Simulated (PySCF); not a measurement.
Gas-phase reaction: 3 (CH3)2Si + 3 SiH2Cl2 → 2 Si2H5 + 2 CH3SiCl3 + C4H8 (cis-2-butene)

Method: PySCF energies (xtb for GFN2) plus ideal-gas RRHO corrections (1 bar). S°(298 K) at PBE0/def2-TZVP differs from the NASA 1993 table for C4H8 (cis-2-butene) (-6 J/mol/K); whether the harmonic model or the table's entry is off was not settled. † marks an energy on the PBE0/def2-TZVP geometry and frequencies; other levels use their own. MP2 freezes the core. Open shells (unrestricted): Si2H5 (multiplicity 2); the rest are closed-shell singlets. GFN2 has no spin-polarisation term. No R ln 2 is added for the mirror-image form of (CH3)2Si. (CH3)2Si, Si2H5: computed as isolated molecules; such fragments, hydroxides, amides, oligomers or adducts are transient or little studied in the gas. MP2 isn't extrapolated to the basis-set limit; its ΔH°(298 K) is -244.9 kJ in def2-SVP and -205.2 kJ in def2-TZVPP. The harmonic model lacks anharmonicity and excited electronic states, which grow with temperature; levels with a mode under 35 cm⁻¹ are left out. Internal rotation in (CH3)2Si, Si2H5, CH3SiCl3, C4H8 (cis-2-butene) is treated as a harmonic vibration of one conformer, which makes the entropy rough.

```csv
level,"ΔE electronic, kJ","ΔH°(298 K), kJ","ΔS°(298 K), J/K","ΔG°(1000 K), kJ"
GFN2-xTB,-50,-69,-167,88
MP2/def2-SVP†,-238,-245,-173,-79
MP2/def2-TZVPP†,-198,-205,-173,-39
r2SCAN/def2-TZVP†,-250,-257,-173,-90
LDA/def2-TZVP†,-230,-237,-173,-71
ωB97M-V/def2-TZVP†,-152,-158,-173,8
```
ΔH° is lowest at r2SCAN/def2-TZVP† and highest at GFN2-xTB. No reference value is set beside these.
